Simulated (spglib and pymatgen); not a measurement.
Total pair distribution g(r) of the ideal crystal, all pairs weighted alike, broadened by a Gaussian of σ = 0.08 Å:

```json
[
 {"r (Å)": "2.1", "g(r)": "0.00"},
 {"r (Å)": "2.2", "g(r)": "0.01"},
 {"r (Å)": "2.3", "g(r)": "0.27"},
 {"r (Å)": "2.4", "g(r)": "2.18"},
 {"r (Å)": "2.5", "g(r)": "4.02"},
 {"r (Å)": "2.6", "g(r)": "1.64"},
 {"r (Å)": "2.7", "g(r)": "0.19"},
 {"r (Å)": "2.8", "g(r)": "0.56"},
 {"r (Å)": "2.9", "g(r)": "1.36"},
 {"r (Å)": "3.0", "g(r)": "1.04"},
 {"r (Å)": "3.1", "g(r)": "1.91"},
 {"r (Å)": "3.2", "g(r)": "2.30"},
 {"r (Å)": "3.3", "g(r)": "2.12"},
 {"r (Å)": "3.4", "g(r)": "1.67"},
 {"r (Å)": "3.5", "g(r)": "0.34"},
 {"r (Å)": "3.6", "g(r)": "0.01"},
 {"r (Å)": "3.7", "g(r)": "0.00"},
 {"r (Å)": "3.8", "g(r)": "0.01"},
 {"r (Å)": "3.9", "g(r)": "0.17"},
 {"r (Å)": "4.0", "g(r)": "1.36"},
 {"r (Å)": "4.1", "g(r)": "2.60"},
 {"r (Å)": "4.2", "g(r)": "1.27"},
 {"r (Å)": "4.3", "g(r)": "0.82"},
 {"r (Å)": "4.4", "g(r)": "1.16"},
 {"r (Å)": "4.5", "g(r)": "0.40"},
 {"r (Å)": "4.6", "g(r)": "0.12"},
 {"r (Å)": "4.7", "g(r)": "0.99"},
 {"r (Å)": "4.8", "g(r)": "2.43"},
 {"r (Å)": "4.9", "g(r)": "1.28"},
 {"r (Å)": "5.0", "g(r)": "0.15"},
 {"r (Å)": "5.1", "g(r)": "0.07"},
 {"r (Å)": "5.2", "g(r)": "0.78"},
 {"r (Å)": "5.3", "g(r)": "1.81"},
 {"r (Å)": "5.4", "g(r)": "0.89"},
 {"r (Å)": "5.5", "g(r)": "0.09"},
 {"r (Å)": "5.6", "g(r)": "0.07"},
 {"r (Å)": "5.7", "g(r)": "0.67"},
 {"r (Å)": "5.8", "g(r)": "1.54"},
 {"r (Å)": "5.9", "g(r)": "1.57"},
 {"r (Å)": "6.0", "g(r)": "2.72"}
]
```

### Question
Pick the candidate that matches the pair distribution.
A) SmGa3Cu, I-4m2 (No. 119), a = b = 4.1160 Å, c = 10.5865 Å, α = β = γ = 90.00°
B) Sm2Ga3Cu, P3m1 (No. 156), a = b = 4.3776 Å, c = 7.4956 Å, α = β = 90.00°, γ = 120.00°
C) Sm3GaC, Pm-3m (No. 221), a = b = c = 5.0022 Å, α = β = γ = 90.00°
D) SmGa3Pd, I-4m2 (No. 119), a = b = 4.1618 Å, c = 10.7505 Å, α = β = γ = 90.00°

### Answer
A, SmGa3Cu, I-4m2 (No. 119), a = b = 4.1160 Å, c = 10.5865 Å, α = β = γ = 90.00°

Other candidates: Sm2Ga3Cu, DFT-relaxed, Materials Project mp-1219195; Sm3GaC, DFT-relaxed, Materials Project mp-10602; SmGa3Pd, DFT-relaxed, Materials Project mp-1219024.

Coordinates from mp-1219014 of the Materials Project (computed, not measured). By spglib and pymatgen, symprec 0.01 Å.
